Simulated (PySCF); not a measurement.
Job for PySCF: R-M06-2X/def2-TZVPP on C3H7F (SMILES CCCF), a point of a torsion scan.

```python
from pyscf import gto, dft

mol = gto.M(
    atom='''
    C    -1.27159238   -0.22883806   -0.05464913
    C    -0.01513273    0.63063747   -0.02419588
    C     1.22955335   -0.22948330    0.13680045
    F     2.35701461    0.55718031    0.16294641
    H    -1.37066279   -0.79586999    0.86825751
    H    -2.15261766    0.39669408   -0.16974227
    H    -1.23655109   -0.92969474   -0.88570965
    H     0.07026442    1.20400383   -0.94925046
    H    -0.06402299    1.33826428    0.80566009
    H     1.35078658   -0.92292623   -0.70225050
    H     1.21442235   -0.78669756    1.07957792
    ''',
    basis='def2-tzvpp',
    charge=0, spin=0, verbose=4, max_memory=1800)
mf = dft.RKS(mol, xc='m062x').density_fit(auxbasis='def2-universal-jkfit')
mf.grids.level = 4
mf.conv_tol = 1e-9
mf.max_cycle = 150
mf.kernel()
mf.dip_moment()
```

Output:

```
PySCF version 2.14.0

[INPUT] verbose = 4
[INPUT] num. atoms = 11
[INPUT] num. electrons = 34
[INPUT] charge = 0
[INPUT] spin (= nelec alpha-beta = 2S) = 0
[INPUT] symmetry False subgroup None
[INPUT] Mole.unit = angstrom
[INPUT] Symbol           X                Y                Z      unit          X                Y                Z       unit  Magmom
[INPUT]  1 C     -1.271592380000  -0.228838060000  -0.054649130000 AA   -2.402961340284  -0.432441260277  -0.103271888646 Bohr   0.0
[INPUT]  2 C     -0.015132730000   0.630637470000  -0.024195880000 AA   -0.028596715217   1.191732102189  -0.045723586543 Bohr   0.0
[INPUT]  3 C      1.229553350000  -0.229483300000   0.136800450000 AA    2.323519087041  -0.433660587161   0.258515384217 Bohr   0.0
[INPUT]  4 F      2.357014610000   0.557180310000   0.162946410000 AA    4.454112084499   1.052918187900   0.307924087881 Bohr   0.0
[INPUT]  5 H     -1.370662790000  -0.795869990000   0.868257510000 AA   -2.590177282232  -1.503976311860   1.640768899497 Bohr   0.0
[INPUT]  6 H     -2.152617660000   0.396694080000  -0.169742270000 AA   -4.067857828302   0.749643166436  -0.320766402062 Bohr   0.0
[INPUT]  7 H     -1.236551090000  -0.929694740000  -0.885709650000 AA   -2.336742899132  -1.756868438049  -1.673748664384 Bohr   0.0
[INPUT]  8 H      0.070264420000   1.204003830000  -0.949250460000 AA    0.132780510101   2.275237491627  -1.793823393017 Bohr   0.0
[INPUT]  9 H     -0.064022990000   1.338264280000   0.805660090000 AA   -0.120985916776   2.528952971488   1.522476919592 Bohr   0.0
[INPUT] 10 H      1.350786580000  -0.922926230000  -0.702250500000 AA    2.552616688938  -1.744077807877  -1.327061115839 Bohr   0.0
[INPUT] 11 H      1.214422350000  -0.786697560000   1.079577920000 AA    2.294925641051  -1.486642931264   2.040106598928 Bohr   0.0

nuclear repulsion = 128.529557778577
number of shells = 86
number of NR pGTOs = 296
number of NR cGTOs = 222
basis = def2-tzvpp
ecp = {}


******** <class 'pyscf.df.df_jk.DFRKS'> ********
method = DFRKS
initial guess = minao
damping factor = 0
level_shift factor = 0
DIIS = <class 'pyscf.scf.diis.CDIIS'>
diis_start_cycle = 1
diis_space = 8
diis_damp = 0
SCF conv_tol = 1e-09
SCF conv_tol_grad = None
SCF max_cycles = 150
direct_scf = False
XC library pyscf.dft.libxc version 7.1.2
    S. Lehtola, C. Steigemann, M. J. T. Oliveira, and M. A. L. Marques,  SoftwareX 7, 1–5 (2018)
XC functionals = m062x
    Y. Zhao and D. G. Truhlar,  Theor. Chem. Acc. 120, 215 (2008)
    Y. Zhao and D. G. Truhlar,  Theor. Chem. Acc. 120, 215 (2008)
radial grids:
    Treutler-Ahlrichs [JCP 102, 346 (1995); DOI:10.1063/1.469408] (M4) radial grids

becke partition: Becke, JCP 88, 2547 (1988); DOI:10.1063/1.454033
pruning grids: <function nwchem_prune>
grids dens level: 4
symmetrized grids: False
atomic radii adjust function: <function treutler_atomic_radii_adjust>
small_rho_cutoff = 0
Set gradient conv threshold to 3.16228e-05
Initial guess from minao.
tot grids = 224616
******** <class 'pyscf.df.df.DF'> ********
auxbasis = def2-universal-jkfit
init E= -218.670755079088
  HOMO = -0.362456106992742  LUMO = 0.0323972652201696  gap/eV = 10.74451
cycle= 1 E= -218.323695824836  delta_E= 0.347  |g|= 0.466  |ddm|= 2.14
  HOMO = -0.351849744778767  LUMO = 0.0650681834942404  gap/eV = 11.34491
cycle= 2 E= -218.325640852015  delta_E= -0.00195  |g|= 0.516  |ddm|= 0.706
  HOMO = -0.391028986625208  LUMO = 0.0664720927283184  gap/eV = 12.44924
cycle= 3 E= -218.364366895318  delta_E= -0.0387  |g|= 0.0404  |ddm|= 0.374
  HOMO = -0.395516103163294  LUMO = 0.0661677372791125  gap/eV = 12.56306
cycle= 4 E= -218.3645882008  delta_E= -0.000221  |g|= 0.0211  |ddm|= 0.0351
  HOMO = -0.393726475644897  LUMO = 0.0672459198507838  gap/eV = 12.54370
cycle= 5 E= -218.364685738584  delta_E= -9.75e-05  |g|= 0.0042  |ddm|= 0.0167
  HOMO = -0.393964696997226  LUMO = 0.0671157594275691  gap/eV = 12.54664
cycle= 6 E= -218.364689933207  delta_E= -4.19e-06  |g|= 0.000477  |ddm|= 0.00353
  HOMO = -0.394038367148036  LUMO = 0.0671091722443826  gap/eV = 12.54846
cycle= 7 E= -218.364690003788  delta_E= -7.06e-08  |g|= 0.000221  |ddm|= 0.00107
  HOMO = -0.394006201290601  LUMO = 0.0671170860588823  gap/eV = 12.54780
cycle= 8 E= -218.36469001539  delta_E= -1.16e-08  |g|= 4.82e-05  |ddm|= 0.000179
  HOMO = -0.394013602338842  LUMO = 0.0671170744317742  gap/eV = 12.54800
cycle= 9 E= -218.364690016023  delta_E= -6.33e-10  |g|= 7.16e-06  |ddm|= 9.94e-05
  HOMO = -0.394013121163593  LUMO = 0.0671170116546058  gap/eV = 12.54799
Extra cycle  E= -218.364690016034  delta_E= -1.11e-11  |g|= 3.87e-06  |ddm|= 1.04e-05
converged SCF energy = -218.364690016034
Dipole moment(X, Y, Z, Debye): -1.73044, -0.82603, -0.06930
```

The run converged.

Cost: roughly 50 core-seconds.
